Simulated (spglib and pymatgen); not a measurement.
```cif
data_O24Pb4Ta8
_chemical_formula_sum 'Ta8 Pb4 O24'
_space_group_name_H-M_alt 'Pnma'
_space_group_IT_number 62
_space_group_name_Hall '-P 2ac 2n'
_cell_length_a 11.07496
_cell_length_b 7.66194
_cell_length_c 5.70603
_cell_angle_alpha 90.000
_cell_angle_beta 90.000
_cell_angle_gamma 90.000
loop_
_atom_site_label
_atom_site_type_symbol
_atom_site_symmetry_multiplicity
_atom_site_Wyckoff_symbol
_atom_site_fract_x
_atom_site_fract_y
_atom_site_fract_z
_atom_site_occupancy
Ta1 Ta 8 d 0.14331 0.00343 0.96477 1
Pb1 Pb 4 c 0.03562 0.75000 0.46535 1
O1 O 8 d 0.02286 0.03442 0.21460 1
O2 O 4 c 0.13173 0.25000 0.86631 1
O3 O 4 c 0.14689 0.75000 0.02850 1
O4 O 8 d 0.28447 0.04685 0.14808 1
```

Q: Do the factor-group analysis of the Γ-point phonons.

A: Point group mmm, 36 atoms in the primitive cell, 108 modes. Γ = 15Ag + 12B1g + 15B2g + 12B3g + 12Au + 15B1u + 12B2u + 15B3u. Acoustic: B1u + B2u + B3u. IR active: 14B1u + 11B2u + 14B3u. Raman active: 15Ag + 12B1g + 15B2g + 12B3g. Silent: 12Au. (Labels as in phonopy's character tables, standard setting.)

Structure: Materials Project mp-771957, relaxed with DFT. Worked out with spglib and pymatgen to 0.01 Å.
